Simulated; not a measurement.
**A self-consistent single point of SbS2 (P1, 6 atoms in the cell) with the unnamed code**

Level of theory: PBEsol, PAW files made with PBE (plane waves; the unnamed code).

Input as run:

Input for the unnamed code:
```yaml
# SbS2
crystal:
  lattice:
    - [-3.030715, 3.030715, 5.797595]
    - [3.030715, -3.030715, 5.797595]
    - [3.030715, 3.030715, -5.797595]
  atoms:
    - { symbol: Sb, position: [0.754933, 0.251213, 0.510187] }
    - { symbol: Sb, position: [0.006291, 0.004279, 0.021238] }
    - { symbol: S, position: [0.884850, 0.911469, 0.537173] }
    - { symbol: S, position: [0.087681, 0.618862, 0.939363] }
    - { symbol: S, position: [0.351253, 0.335733, 0.454164] }
    - { symbol: S, position: [0.664993, 0.128444, 0.037876] }
kpoints:
  mp_grid: { grid: [3, 3, 4] }
hamiltonian:
  xc: pbesol
  pseudopotentials: { paw: { folder: ./paw }, kind: paw }
scf:
  occupations: { method: gaussian, width: 0.0073 Ry }
output:
  forces: true
  eigenvalues: true
  stress: true
```

Output (repeated stretches shortened):

```
WARN basis.ecutwfc = 420 eV, the default
WARN dft: RAYON_NUM_THREADS=1 ignored (pool sized by the plan → 1); use --threads N
Pseudopotentials: kind: paw
Pseudopotential: Sb, paw, valence charge 15
Pseudopotential: S, paw, valence charge 6
Crystal: 6 atoms, lattice volume = 213.009 Å³
Basis set: ecut = 420 eV, 4139 PW (Γ), exchange–correlation on 100×100×100 points (8 copies of the dense FFT grid, shifted against one another)
Bands: 33, of which v1, the nominal top of the filled ones, is band 27 counted from 1 (26 counted from 0)
Symmetry: 1 space group operations
Space group: P1 (ITA 1), of the structure as read, at distance tolerance 6.0e-5 Å
k-points: 19 of 36 (time reversal used)
PAW frozen core: Sb, regenerated for the run's functional, and the local potential with it
PAW frozen core: S, regenerated for the run's functional, and the local potential with it
Initial density: superposition of atomic densities (chi_scale 0.1, normalization cell, long waves kept (reshape's long-wave potential 0.02 eV rms))
Initial wavefunctions: pseudopotential atomic-orbital guess
Eigensolver: davidson
Functional: x = pbesol(κ = 0.804, μ = 0.12345679012345678), c = pbesol(β = 0.046)
SCF iter   1: F=—  HF=-16355.218547 eV  |F-HF|=—  |Δ(HF+E_count)|=         —  Δρ=2.60e-2  dr2=1.82e0  ethr=3.10e-3  ⟨swp⟩=8.2  Hψ=3221  notcnv=0
all-band conjugate gradients solve this SCF's bands
preconditioner: auto → Kerker (q_TF=auto, 2.170 Å⁻¹)
SCF iter   2: F=—  HF=-16354.813709 eV  |F-HF|=—  |Δ(HF+E_count)|=   4.05e-1  Δρ=1.45e-2  dr2=5.50e-1  ethr=3.10e-3  ⟨swp⟩=2.0  Hψ=847  notcnv=0  defer=20
preconditioner: auto → LDOS
SCF iter   3: F=—  HF=-16354.712995 eV  |F-HF|=—  |Δ(HF+E_count)|=   1.01e-1  Δρ=3.61e-3  dr2=4.85e-2  ethr=1.02e-3  ⟨swp⟩=3.1  Hψ=1055  notcnv=0  defer=25
SCF iter   4: F=—  HF=-16354.702113 eV  |F-HF|=—  |Δ(HF+E_count)|=   1.09e-2  Δρ=1.40e-3  dr2=8.06e-3  ethr=8.98e-5  ⟨swp⟩=2.9  Hψ=1399  notcnv=0  defer=25
SCF iter   5: F=—  HF=-16354.700297 eV  |F-HF|=—  |Δ(HF+E_count)|=   1.82e-3  Δρ=3.27e-4  dr2=3.32e-4  ethr=1.49e-5  ⟨swp⟩=2.1  Hψ=861  notcnv=0  defer=25
SCF iter   6: F=—  HF=-16354.700278 eV  |F-HF|=—  |Δ(HF+E_count)|=   1.86e-5  Δρ=1.26e-4  dr2=5.97e-5  ethr=6.15e-7  ⟨swp⟩=2.1  Hψ=1145  notcnv=0  defer=25
SCF iter   7: F=—  HF=-16354.700247 eV  |F-HF|=—  |Δ(HF+E_count)|=   3.11e-5  Δρ=2.22e-5  dr2=1.08e-6  ethr=1.11e-7  ⟨swp⟩=3.0  Hψ=1222  notcnv=0  defer=25
SCF iter   8: F=—  HF=-16354.700247 eV  |F-HF|=—  |Δ(HF+E_count)|=   1.65e-7  Δρ=6.76e-6  dr2=1.23e-7  ethr=1.85e-10  ⟨swp⟩=13.8  Hψ=3691  notcnv=0
SCF iter   9: F=-16354.700247 eV  HF=-16354.700247 eV  |F-HF|=3.41e-9  |Δ(HF+E_count)|=  3.20e-10  Δρ=1.94e-6  dr2=9.74e-9  ethr=1.85e-10  ⟨swp⟩=5.0  Hψ=2496  notcnv=0
SCF 1 converged in 9 iterations: F = -16354.700247 eV  dr2 = 9.74e-9
SCF converged after 9 iterations
Free energy (F): -16354.700247 eV
Harris-Foulkes:  -16354.700247 eV  (|F-HF|=3.41e-9)
Internal energy: -16354.688370 eV  (E = F + TS)
E sigma→0 (E₀):  -16354.694308 eV
Entropy (-TS):   -0.011877 eV (-1.980 meV/atom)
Fermi energy:    3.181505 eV
--- Per-component energies (eV) ---
  E_band       = -627.383342
  E_kinetic    = 741.468646
  E_local      = -5592.664419  (includes V_loc(G=0)·N_el)
  E_nonlocal   = 922.924694
  E_hartree    = 2278.368113
  E_xc         = -543.683416
  E_vxc        = -505.224012  (∫ρ·V_xc dr)
  E_paw        = -11303.321441  (= ΣΔE_a)
  E_vpaw       = -750.624512  (= ΣTr[D̂ρ^β])
  E_aug_tail   = 0.000265  (compensation charges beyond the density's cutoff)
  E_ewald      = -2858.692320
  E_core_change = 0.911508  (= ΣΔE_core)
  E_smearing   = -0.011877  (= −TS)
  E_closure    = -0.000000  (closes the sum)
  Σ components = -16354.700247   (vs F -16354.700247, Δ=0.00e0)
--- Forces (eV/Å), atoms counted from 1 ---
  atom   1  Sb    -0.41827010    -0.70039467    -0.41671720
  atom   2  Sb    -0.45025198    -1.05583394     0.35562599
  atom   3  S      0.11912040     0.59249464    -0.42221460
  atom   4  S      0.61891866     0.90629335     0.51725582
  atom   5  S      0.44964582     0.12509468    -0.06540851
  atom   6  S     -0.31914553     0.13235155     0.03144372
  max |Σ_I F_I| component: 1.73e-5 eV/Å
--- Stress (GPa, compression-positive) ---
        0.826116       0.257032       0.875216
        0.257033       0.803795       1.470802
        0.875216       1.470802       0.659193
  P = ⅓ Tr σ = 0.7630 GPa (7.630 kbar)
  The stress holds the Pulay correction. Without it, at fixed plane waves, as pw.x and ABINIT print it: P = 0.7482 GPa
--- Band table (eV; the first three rows and the last of 19) ---
  k-point 0: bands = ["-26.8716", "-26.8650", "-26.8574", "-26.8219", "-26.8163", "-26.5292", "-26.5114", "-26.4984", "-26.4794", "-26.4693", "-11.2168", "-9.5024", "-9.3149", "-9.1957", "-7.3926", "-3.7044", "-2.2651", "-1.9491", "-1.6098", [...]
  k-point 1: bands = ["-26.8716", "-26.8650", "-26.8574", "-26.8219", "-26.8163", "-26.5292", "-26.5114", "-26.4984", "-26.4794", "-26.4693", "-11.0349", "-9.8664", "-9.3398", "-9.2712", "-6.8219", "-4.4946", "-1.9257", "-1.7121", "-1.2551", [...]
  k-point 2: bands = ["-26.8716", "-26.8650", "-26.8574", "-26.8219", "-26.8163", "-26.5292", "-26.5114", "-26.4984", "-26.4794", "-26.4693", "-10.6612", "-10.3863", "-9.3660", "-9.3102", "-5.7796", "-5.6435", "-1.7482", "-1.7099", "-0.7097", [...]
  k-point 18: bands = ["-26.8716", "-26.8650", "-26.8574", "-26.8219", "-26.8163", "-26.5292", "-26.5114", "-26.4984", "-26.4794", "-26.4693", "-10.7654", "-10.3076", "-9.4433", "-9.1952", "-6.1141", "-5.1172", "-1.9455", "-1.6750", "-0.8625", [...]
```

The run converged in 9 iterations.

The starting cell comes from a database of computed structures (which also holds hypothetical and non-ambient phases and stackings), without a prior relaxation at this level. Its atoms were displaced at random from the sites of space group no. 122. Spin-orbit coupling is off. Forces in this geometry exceed 1 eV/Å. The unnamed code's pressure includes its estimate of the finite-basis (Pulay) stress. A gap is left out here, as mesh or smearing make it unsure.
